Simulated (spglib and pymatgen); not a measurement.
**ZrReSi structure problem**

Input:

```
CELL_PARAMETERS angstrom
      6.97493     0.00000     0.00000
     -3.48747     6.04047     0.00000
      0.00000     0.00000     3.42463
ATOMIC_POSITIONS crystal
  Zr 0.40412 0.00000 0.50000
  Zr 0.59588 0.59588 0.50000
  Zr 0.00000 0.40412 0.50000
  Si 0.33333 0.66667 0.00000
  Si 0.66667 0.33333 0.00000
  Si 0.00000 0.00000 0.50000
  Re 0.74563 0.00000 0.00000
  Re 0.25437 0.25437 0.00000
  Re 0.00000 0.74563 0.00000
```

**Question.** Find the space group, the conventional cell and the occupied Wyckoff positions.

**Answer.** Hexagonal, point group -6m2, Pearson symbol hP9; the primitive cell holds 9 atoms. Sites, in one of the equivalent choices of origin:

Space group P-62m (No. 189); a = b = 6.975 Å, c = 3.425 Å, α = β = 90.00°, γ = 120.00°

```json
[
 {"atom": "Zr", "site": "3g", "symmetry": "m2m", "x": "0.5959", "y": "0.5959", "z": "0.5000"},
 {"atom": "Si", "site": "2c", "symmetry": "-6..", "x": "0.3333", "y": "0.6667", "z": "0.0000"},
 {"atom": "Si", "site": "1b", "symmetry": "-62m", "x": "0.0000", "y": "0.0000", "z": "0.5000"},
 {"atom": "Re", "site": "3f", "symmetry": "m2m", "x": "0.2544", "y": "0.2544", "z": "0.0000"}
]
```

Structure: Materials Project mp-1079238, relaxed with DFT. By spglib and pymatgen, symprec 0.01 Å.
